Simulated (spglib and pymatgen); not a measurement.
Space group P-6m2 (No. 187); a = b = 2.7772 Å, c = 4.1639 Å, α = β = 90.00°, γ = 120.00°

```csv
atom,site,symmetry,x,y,z
Zn,1f,-6m2,0.6667,0.3333,0.5000
Ir,1a,-6m2,0.0000,0.0000,0.0000
```

Describe the stacking of atomic layers parallel to (110) and the surface mesh of an ideal cut.

Surface mesh 4.164 Å × 4.810 Å, angle 90.0°, area 20.03 Å². The stacking repeats (up to a lateral shift) every 1.389 Å. Layers (atoms within 0.1 Å grouped), per mesh:

| layer | height (Å) | atoms | gap to next (Å) |
|---|---|---|---|
| 1 | 0.00 | Zn Ir | 1.39 |

The structure is the DFT-relaxed one (GGA, GGA+U or r2SCAN) of Materials Project entry mp-1206819. Analysis: spglib and pymatgen, 0.01 Å.
